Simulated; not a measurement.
Gas-phase reaction in SMILES: CC(=O)O → O=[C]O + [CH3] (CH3) (the C-C bond at the site shown breaks; other sites are not compared here)
Each molecule is optimised on its own at B3LYP-D3(BJ)/def2-TZVP, one conformer each, not searched for the lowest.
Geometry of the first species:
```xyz
8

C     -0.0002     0.1555     0.0020
O      0.1796     1.3444     0.0215
O     -1.2408    -0.3915    -0.0081
H     -1.8728     0.3444     0.0037
C      1.0672    -0.8999    -0.0128
H      2.0452    -0.4283    -0.0186
H      0.9651    -1.5397     0.8649
H      0.9497    -1.5333    -0.8929
```
Charge 0, spin multiplicity 1.

Wanted: bond dissociation energy (electronic energy difference), in kJ/mol. Valence correlation only, unless marked. Open shells are spin-unrestricted. No spin-orbit coupling. No relativistic terms. CBS marks a two-point X^-3 extrapolation of the correlation energy; Hartree-Fock from the larger set. The bracket is a focal-point correction in the basis named.

RI-MP2/CBS(aug-cc-pVTZ,aug-cc-pVQZ)+[CCSD(T)-MP2]/aug-cc-pVTZ gives 424.1 kJ/mol.

**Question.** Another calculation gave 407.0 kJ/mol. Which level was it?
A) SVWN5/def2-TZVPD
B) r2SCAN/def2-TZVPD
C) BLYP/def2-TZVPD
D) CAM-B3LYP/def2-TZVPD

**Answer.** D, CAM-B3LYP/def2-TZVPD. The others give 393.0 (r2SCAN), 379.8 (BLYP), 484.5 (SVWN5) kJ/mol.
